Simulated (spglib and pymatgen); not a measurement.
The cell below is in an arbitrary setting: basis, origin, orientation and order of atoms are not standard.

```
Cs2PdI6
1.0
    0.00000     0.00000    -9.22915
    0.00000    -9.11111     9.22915
   -4.55556     4.55556     4.61458
Cs I Pd
2 6 1
Direct
  0.03319   0.52972   0.18782
  0.53319   0.52972   0.18782
  0.40026   0.44110   0.59920
  0.57750   0.02972   0.77644
  0.16612   0.61834   0.77644
  0.12798   0.02972   0.18782
  0.98888   0.02972   0.59920
  0.43840   0.02972   0.18782
  0.78319   0.02972   0.18782
```

Problem. Reduce this cell to its standard setting and name the space group.

Solution. Tetragonal, point group 4/mmm, Pearson symbol tI18; the primitive cell holds 9 atoms. Sites, in one of the equivalent choices of origin:

Space group I4/mmm (No. 139); a = 9.111 Å, b = 9.111 Å, c = 9.229 Å, α = 90.00°, β = 90.00°, γ = 90.00°

```csv
atom,site,symmetry,x,y,z
Cs,4d,-4m2,0.0000,0.5000,0.2500
Pd,2a,4/mmm,0.0000,0.0000,0.0000
I,8h,m.2m,0.2057,0.2057,0.0000
I,4e,4mm,0.0000,0.0000,0.3448
```

Structure: Materials Project mp-29806, relaxed with DFT. Analysis: spglib and pymatgen, 0.01 Å.
